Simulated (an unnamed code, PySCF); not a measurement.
BClH₄O₂SSi, SMILES OB(O)S[SiH2]Cl. Atoms are numbered in the order given.

```xyz
10

Si     1.2878    -0.6718     0.3719
Cl     1.8604     0.1552    -1.4465
S     -0.2463     0.4836     1.3377
B     -1.6576     0.1833     0.1804
O     -2.8416     0.8327     0.3409
O     -1.4954    -0.6983    -0.8371
H      0.8664    -2.0712     0.1368
H      2.4498    -0.6023     1.2923
H     -2.8615     1.4601     1.0730
H     -2.2754    -0.7641    -1.4046
```
Charge 0, spin multiplicity 1.

The structure is a stationary point at B3LYP-D3(BJ)/def2-SVP. This is a generated structure with no PubChem entry under its InChIKey; it may be hypothetical. One conformer was computed; it need not be the lowest.

Two levels are set side by side: PBE-D3(BJ)/def2-SVP (unnamed code) and B3LYP-D3(BJ)/def2-SVP (unnamed code). Each level has its own optimised geometry; the coordinates shown are those of the second. Frequencies come from the Hessian of PySCF at each geometry. Differences are taken from unrounded values.

| quantity | B3LYP-D3(BJ) | PBE-D3(BJ) | PBE-D3(BJ) minus B3LYP-D3(BJ) |
|---|---|---|---|
| mean bond length (Å) | 1.521 | 1.529 | 0.008 |
| bond Si1–Cl2 (Å) | 2.078 | 2.082 | 0.004 |
| bond Si1–S3 (Å) | 2.150 | 2.154 | 0.004 |
| bond S3–B4 (Å) | 1.850 | 1.852 | 0.003 |
| bond B4–O5 (Å) | 1.360 | 1.369 | 0.009 |
| bond B4–O6 (Å) | 1.356 | 1.365 | 0.009 |
| bond Si1–H7 (Å) | 1.480 | 1.495 | 0.015 |
| bond Si1–H8 (Å) | 1.484 | 1.498 | 0.014 |
| bond O5–H9 (Å) | 0.964 | 0.973 | 0.008 |
| bond O6–H10 (Å) | 0.967 | 0.975 | 0.008 |
| highest harmonic wavenumber (cm⁻¹) | 3870 | 3761 | -109 |
| mean harmonic wavenumber (cm⁻¹) | 1019 | 989 | -31 |
| zero-point energy (kcal/mol) | 34.97 | 33.92 | -1.05 |

GGA bonds tend to be longer and softer than those of functionals with exact exchange. Differences between two approximate levels are no errors against the true value.
